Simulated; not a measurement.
A self-consistent single point of the (001) slab of ZrSi2 (parent structure as set up here; 6 atoms in the cell) with the unnamed code.

Method: PBEsol, default PAW files made with PBE (plane waves; the unnamed code).

```yaml
crystal:
  lattice:
    - [3.40845, 0.00000, 0.00000]
    - [0.00000, 3.40845, 0.00000]
    - [0.00000, 0.00000, 20.96840]
  atoms:
    - { symbol: Zr, position: [0.00000, 0.00000, 0.66616] }
    - { symbol: Zr, position: [0.50000, 0.50000, 0.46724] }
    - { symbol: Si, position: [0.00000, 0.00000, 0.40171] }
    - { symbol: Si, position: [0.50000, 0.50000, 0.33384] }
    - { symbol: Si, position: [0.50000, 0.50000, 0.60064] }
    - { symbol: Si, position: [0.00000, 0.00000, 0.53276] }
```

Reference input (self-consistent single point, DFT, PBEsol, plane waves, default PAW files made with PBE): basis.ecutwfc = 420 eV; kpoints.mp_grid.grid = 7 7 1; hamiltonian.xc = pbesol; hamiltonian.pseudopotentials = {kind: paw} (the program's default PAW files); scf.occupations.method = cold; scf.occupations.width = 0.05 eV. This run's input differs from it in these lines:

Input for the unnamed code:
```diff
@@ -20,3 +20,3 @@
 scf:
-  occupations: { method: cold, width: 0.05 }
+  occupations: { method: gaussian, width: 0.05 }
 output:
```

The program printed (abridged):

```
SCF iter   1: F=—  HF=-10742.402107 eV  |F-HF|=—  |Δ(HF+E_count)|=         —  Δρ=5.09e-3  dr2=8.30e-1  ethr=1.77e-3  ⟨swp⟩=8.9  Hψ=1502  notcnv=0
all-band conjugate gradients solve this SCF's bands
preconditioner: auto → LDOS
SCF iter   2: F=—  HF=-10742.384863 eV  |F-HF|=—  |Δ(HF+E_count)|=   1.72e-2  Δρ=2.05e-3  dr2=1.32e-1  ethr=1.77e-3  ⟨swp⟩=1.1  Hψ=341  notcnv=0
   [... lines left out ...]
SCF iter   7: F=—  HF=-10742.382512 eV  |F-HF|=—  |Δ(HF+E_count)|=   6.97e-5  Δρ=4.13e-5  dr2=1.64e-5  ethr=2.48e-7  ⟨swp⟩=2.5  Hψ=384  notcnv=0  defer=9
SCF iter   8: F=—  HF=-10742.382513 eV  |F-HF|=—  |Δ(HF+E_count)|=   3.63e-7  Δρ=1.91e-5  dr2=2.60e-6  ethr=4.11e-8  ⟨swp⟩=2.6  Hψ=373  notcnv=0  defer=9
SCF iter   9: F=—  HF=-10742.382513 eV  |F-HF|=—  |Δ(HF+E_count)|=   1.60e-7  Δρ=6.80e-6  dr2=2.87e-7  ethr=6.49e-9  ⟨swp⟩=2.7  Hψ=417  notcnv=0  defer=9
SCF iter  10: F=-10742.382513 eV  HF=-10742.382513 eV  |F-HF|=2.33e-9  |Δ(HF+E_count)|=   8.02e-8  Δρ=2.84e-6  dr2=4.74e-8  ethr=2.50e-10  ⟨swp⟩=12.5  Hψ=1307  notcnv=0
SCF 1 converged in 10 iterations: F = -10742.382513 eV  dr2 = 4.74e-8
Free energy (F): -10742.382513 eV
Internal energy: -10742.368227 eV  (E = F + TS)
E sigma→0 (E₀):  -10742.375370 eV
Entropy (-TS):   -0.014286 eV (-2.381 meV/atom)
Fermi energy:    2.541913 eV
--- Forces (eV/Å), atoms counted from 1 ---
  atom   1  Zr     0.00000000     0.00000000     0.22869209
  atom   2  Zr    -0.00000000     0.00000000    -0.48233488
  atom   3  Si    -0.00000000     0.00000000    -0.69036523
  atom   4  Si     0.00000000     0.00000000     0.89112301
  atom   5  Si    -0.00000000     0.00000000    -0.53643555
  atom   6  Si    -0.00000000     0.00000000     0.58934586
--- Stress (GPa, compression-positive) ---
       -2.905251       0.000000       0.000000
        0.000000      -2.905251       0.000000
        0.000000       0.000000      -0.847880
  P = ⅓ Tr σ = -2.2195 GPa (-22.195 kbar)
  The stress holds the Pulay correction. Without it, at fixed plane waves, as pw.x and ABINIT print it: P = -2.2322 GPa
```

The run converged in 10 iterations. Against the reference run the free energy goes down by 1.2 meV/atom and the largest force goes from 0.867 to 0.891 eV/Å.

The starting cell was generated: these elements placed on a structure prototype, without a prior relaxation; it need not be a known phase or ordering of this composition. The slab is cut from that crystal, and its faces are unrelaxed. Spin polarisation is off, though cut faces can carry moments; the slab shows no gap. The two faces of this cut differ, and no dipole correction was used.
